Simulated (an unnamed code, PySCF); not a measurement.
Bond stretch in BrCl, singlet.

- RKS-PBE = restricted PBE/cc-pVTZ run with the unnamed code
- UKS-PBE = unrestricted PBE/cc-pVTZ in the unnamed code
- RKS-r2SCAN = restricted r2SCAN/cc-pVTZ (PySCF)
- MRCISD+Q = FIC MRCISD+Q on CASSCF(14,8)/cc-pVTZ, cores with 3d frozen (unnamed code)

Energies relative to the lowest point of each curve near equilibrium, in kJ/mol; the last columns give the difference from MRCISD+Q:

```json
[
 {"R / Å": "1.71", "RKS-PBE": "354.4", "UKS-PBE": "354.4", "RKS-r2SCAN": "345.0", "MRCISD+Q": "367.1", "RKS-PBE − MRCISD+Q": "-12.7", "UKS-PBE − MRCISD+Q": "-12.7", "RKS-r2SCAN − MRCISD+Q": "-22.1"},
 {"R / Å": "1.81", "RKS-PBE": "178.6", "UKS-PBE": "178.6", "RKS-r2SCAN": "171.1", "MRCISD+Q": "185.1", "RKS-PBE − MRCISD+Q": "-6.5", "UKS-PBE − MRCISD+Q": "-6.5", "RKS-r2SCAN − MRCISD+Q": "-14.0"},
 {"R / Å": "1.93", "RKS-PBE": "62.6", "UKS-PBE": "62.6", "RKS-r2SCAN": "57.9", "MRCISD+Q": "64.9", "RKS-PBE − MRCISD+Q": "-2.3", "UKS-PBE − MRCISD+Q": "-2.3", "RKS-r2SCAN − MRCISD+Q": "-7.0"},
 {"R / Å": "2.00", "RKS-PBE": "26.8", "UKS-PBE": "26.8", "RKS-r2SCAN": "23.8", "MRCISD+Q": "27.8", "RKS-PBE − MRCISD+Q": "-1.0", "UKS-PBE − MRCISD+Q": "-1.0", "RKS-r2SCAN − MRCISD+Q": "-4.1"},
 {"R / Å": "2.08", "RKS-PBE": "5.4", "UKS-PBE": "5.4", "RKS-r2SCAN": "4.3", "MRCISD+Q": "5.7", "RKS-PBE − MRCISD+Q": "-0.2", "UKS-PBE − MRCISD+Q": "-0.2", "RKS-r2SCAN − MRCISD+Q": "-1.4"},
 {"R / Å": "2.13", "RKS-PBE": "0.0", "UKS-PBE": "0.0", "RKS-r2SCAN": "0.0", "MRCISD+Q": "0.0", "RKS-PBE − MRCISD+Q": "0.0", "UKS-PBE − MRCISD+Q": "0.0", "RKS-r2SCAN − MRCISD+Q": "0.0"},
 {"R / Å": "2.24", "RKS-PBE": "3.1", "UKS-PBE": "3.1", "RKS-r2SCAN": "5.6", "MRCISD+Q": "2.9", "RKS-PBE − MRCISD+Q": "0.2", "UKS-PBE − MRCISD+Q": "0.2", "RKS-r2SCAN − MRCISD+Q": "2.7"},
 {"R / Å": "2.28", "RKS-PBE": "8.0", "UKS-PBE": "8.0", "RKS-r2SCAN": "11.4", "MRCISD+Q": "7.6", "RKS-PBE − MRCISD+Q": "0.3", "UKS-PBE − MRCISD+Q": "0.3", "RKS-r2SCAN − MRCISD+Q": "3.7"},
 {"R / Å": "2.35", "RKS-PBE": "19.8", "UKS-PBE": "19.8", "RKS-r2SCAN": "24.8", "MRCISD+Q": "19.2", "RKS-PBE − MRCISD+Q": "0.6", "UKS-PBE − MRCISD+Q": "0.6", "RKS-r2SCAN − MRCISD+Q": "5.6"},
 {"R / Å": "2.47", "RKS-PBE": "46.6", "UKS-PBE": "46.6", "RKS-r2SCAN": "54.2", "MRCISD+Q": "44.7", "RKS-PBE − MRCISD+Q": "1.9", "UKS-PBE − MRCISD+Q": "1.9", "RKS-r2SCAN − MRCISD+Q": "9.4"},
 {"R / Å": "2.66", "RKS-PBE": "95.9", "UKS-PBE": "95.9", "RKS-r2SCAN": "107.6", "MRCISD+Q": "89.0", "RKS-PBE − MRCISD+Q": "6.9", "UKS-PBE − MRCISD+Q": "6.9", "RKS-r2SCAN − MRCISD+Q": "18.6"},
 {"R / Å": "2.89", "RKS-PBE": "154.3", "UKS-PBE": "147.2", "RKS-r2SCAN": "170.6", "MRCISD+Q": "134.9", "RKS-PBE − MRCISD+Q": "19.4", "UKS-PBE − MRCISD+Q": "12.2", "RKS-r2SCAN − MRCISD+Q": "35.7"},
 {"R / Å": "3.16", "RKS-PBE": "211.8", "UKS-PBE": "190.4", "RKS-r2SCAN": "232.6", "MRCISD+Q": "170.1", "RKS-PBE − MRCISD+Q": "41.7", "UKS-PBE − MRCISD+Q": "20.3", "RKS-r2SCAN − MRCISD+Q": "62.5"},
 {"R / Å": "3.53", "RKS-PBE": "268.0", "UKS-PBE": "228.7", "RKS-r2SCAN": "—", "MRCISD+Q": "192.3", "RKS-PBE − MRCISD+Q": "75.7", "UKS-PBE − MRCISD+Q": "36.3", "RKS-r2SCAN − MRCISD+Q": "—"},
 {"R / Å": "3.88", "RKS-PBE": "301.7", "UKS-PBE": "243.7", "RKS-r2SCAN": "—", "MRCISD+Q": "199.6", "RKS-PBE − MRCISD+Q": "102.1", "UKS-PBE − MRCISD+Q": "44.1", "RKS-r2SCAN − MRCISD+Q": "—"},
 {"R / Å": "4.24", "RKS-PBE": "322.8", "UKS-PBE": "249.1", "RKS-r2SCAN": "—", "MRCISD+Q": "202.0", "RKS-PBE − MRCISD+Q": "120.8", "UKS-PBE − MRCISD+Q": "47.2", "RKS-r2SCAN − MRCISD+Q": "—"},
 {"R / Å": "4.78", "RKS-PBE": "339.5", "UKS-PBE": "252.5", "RKS-r2SCAN": "—", "MRCISD+Q": "202.8", "RKS-PBE − MRCISD+Q": "136.7", "UKS-PBE − MRCISD+Q": "49.7", "RKS-r2SCAN − MRCISD+Q": "—"},
 {"R / Å": "5.21", "RKS-PBE": "345.8", "UKS-PBE": "253.6", "RKS-r2SCAN": "—", "MRCISD+Q": "202.8", "RKS-PBE − MRCISD+Q": "143.0", "UKS-PBE − MRCISD+Q": "50.8", "RKS-r2SCAN − MRCISD+Q": "—"},
 {"R / Å": "5.78", "RKS-PBE": "349.6", "UKS-PBE": "254.2", "RKS-r2SCAN": "—", "MRCISD+Q": "202.7", "RKS-PBE − MRCISD+Q": "146.9", "UKS-PBE − MRCISD+Q": "51.5", "RKS-r2SCAN − MRCISD+Q": "—"},
 {"R / Å": "6.30", "RKS-PBE": "351.1", "UKS-PBE": "254.4", "RKS-r2SCAN": "—", "MRCISD+Q": "202.7", "RKS-PBE − MRCISD+Q": "148.4", "UKS-PBE − MRCISD+Q": "51.7", "RKS-r2SCAN − MRCISD+Q": "—"},
 {"R / Å": "7.52", "RKS-PBE": "351.9", "UKS-PBE": "254.5", "RKS-r2SCAN": "—", "MRCISD+Q": "202.6", "RKS-PBE − MRCISD+Q": "149.3", "UKS-PBE − MRCISD+Q": "51.9", "RKS-r2SCAN − MRCISD+Q": "—"},
 {"R / Å": "8.61", "RKS-PBE": "352.0", "UKS-PBE": "254.5", "RKS-r2SCAN": "—", "MRCISD+Q": "202.6", "RKS-PBE − MRCISD+Q": "149.4", "UKS-PBE − MRCISD+Q": "51.9", "RKS-r2SCAN − MRCISD+Q": "—"}
]
```

RKS-PBE is furthest from MRCISD+Q at 8.61 (149.4 kJ/mol, above); its mean absolute difference over the points is 57.6 kJ/mol.

UKS-PBE is furthest from MRCISD+Q at 8.61 (51.9 kJ/mol, above); its mean absolute difference over the points is 22.7 kJ/mol.

RKS-r2SCAN is furthest from MRCISD+Q at 3.16 (62.5 kJ/mol, above); its mean absolute difference over the points is 14.4 kJ/mol.

A dash means that the run gave no value there, or that the column was ended at a point which the program doubted or which failed a test of continuity chosen for this set; such a test can also cut sound points.

The restricted form behind RKS-PBE, RKS-r2SCAN keeps the bonding electrons paired and can't separate into open-shell fragments. The unrestricted determinant behind UKS-PBE is spin-contaminated at 2.66 to 8.61 Å (<S²> up to 1.0, against 0.00 for a pure singlet).
